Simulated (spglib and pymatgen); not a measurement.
ScIn in P4/mmm

Space group P4/mmm (No. 123); a = 3.1949 Å, b = 3.1949 Å, c = 4.3797 Å, α = 90.00°, β = 90.00°, γ = 90.00°

```json
[
 {"atom": "Sc", "site": "1a", "symmetry": "4/mmm", "x": "0.0000", "y": "0.0000", "z": "0.0000"},
 {"atom": "In", "site": "1d", "symmetry": "4/mmm", "x": "0.5000", "y": "0.5000", "z": "0.5000"}
]
```

In a 2×2×2 supercell of the conventional cell, repeated periodically, the In atom at (0.5000, 0.5000, 0.5000) of the first cell is replaced by Y; no atom relaxes.

What space group results, and how do the sites split?

Tetragonal, point group 4/mmm (order 16, from 16), Pearson symbol tP16. (No energy is implied.) Sites in one of the equivalent settings:

Space group P4/mmm (No. 123); a = b = 6.3899 Å, c = 8.7595 Å, α = β = γ = 90.00°

```tsv
atom	site	symmetry	x	y	z
Sc	8r	..m	0.2500	0.2500	0.2500
Y	1a	4/mmm	0.0000	0.0000	0.0000
In	1b	4/mmm	0.0000	0.0000	0.5000
In	2f	mmm.	0.0000	0.5000	0.0000
In	2e	mmm.	0.0000	0.5000	0.5000
In	1c	4/mmm	0.5000	0.5000	0.0000
In	1d	4/mmm	0.5000	0.5000	0.5000
```

The structure is the DFT-relaxed one (GGA, GGA+U or r2SCAN) of Materials Project entry mp-1207100. (spglib and pymatgen; tolerance 0.01 Å.)
